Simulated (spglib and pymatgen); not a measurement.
An unreduced description of a crystal follows.

```xyz
20
Lattice="-16.2844 0.6484 -10.2692 13.3928 -9.6736 9.9051 -19.1797 -3.5815 -5.9450" Properties=species:S:1:pos:R:3 pbc="T T T"
Ba    -0.9627    -7.3217     2.6250
Ba    -8.0946    -4.7972    -3.3120
Ba    -3.5876    -3.1224    -0.2250
Ba   -16.2168    -9.2281    -5.1949
Ba    -4.2160    -9.9836     2.8644
Ba   -14.6438    -3.8846    -5.8627
Ba   -23.2732    -3.3831    -9.4023
Ba    -8.5540    -0.8945    -4.8235
Ba   -13.6137    -6.2747    -3.2525
Ba   -19.4145    -3.8966    -6.5580
Ba    -7.5887    -7.9533     0.0813
Ba   -13.2537   -10.3228    -1.5924
Sn    -0.2775    -3.7817     1.3051
Sn    -5.0531    -6.2569    -1.7785
Sn    -4.2498    -6.6288     1.0606
Sn   -22.9135    -0.9762   -11.9905
Sn   -14.2748    -1.3374    -8.3410
Sn   -10.3258    -7.8205    -2.5218
Sn   -11.4054    -3.2850    -4.0083
Sn     2.5938    -8.0671     3.3522
```

Q: Determine the space group and list the independent atoms.

A: Tetragonal, point group 422, Pearson symbol tP20; the primitive cell holds 20 atoms. Sites, in one of the equivalent choices of origin:

Space group P4₃2₁2 (No. 96); a = b = 6.7062 Å, c = 18.0578 Å, α = β = γ = 90.00°

| atom | site | symmetry | x | y | z |
|---|---|---|---|---|---|
| Ba | 8b | 1 | 0.4160 | 0.1574 | 0.3860 |
| Ba | 4a | ..2 | 0.3254 | 0.3254 | 0.0000 |
| Sn | 8b | 1 | 0.3294 | 0.4144 | 0.2025 |

Coordinates from mp-1190176 of the Materials Project (computed, not measured). Analysis: spglib and pymatgen, 0.01 Å.
